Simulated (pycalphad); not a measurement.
All values are pycalphad results on the COST 507 light-alloy database (1999) (1 atm), not direct measurements. The database dates from 1999; later assessments differ in places, in temperatures and in the compounds included. Phase fractions are per mole of atoms.

Task: Give the equilibrium state of Cr-26.9Cu (at.%) at 567 °C.

Result: bcc, fraction 0.731, with <0.01 Cu at.%; fcc, fraction 0.269, with >99.99 Cu at.%.

Task: Give the equilibrium state of Cr-26.9Cu (at.%) at 1247 °C.

Result: 
```
T = 1520.00 K, P = 101325 Pa, N = 1 mol of atoms
G = -74108 J/mol, H = 41532 J/mol, S = 76.08 J/(mol K)  (SER reference)
chemical potentials (J/mol): Cr -69860, Cu -85651
phase             fraction      x(Cr)      x(Cu)
BCC_A2              0.7188     1.0000   9.65e-08
LIQUID              0.2812     0.0433     0.9567
```

BCC_A2 is bcc.
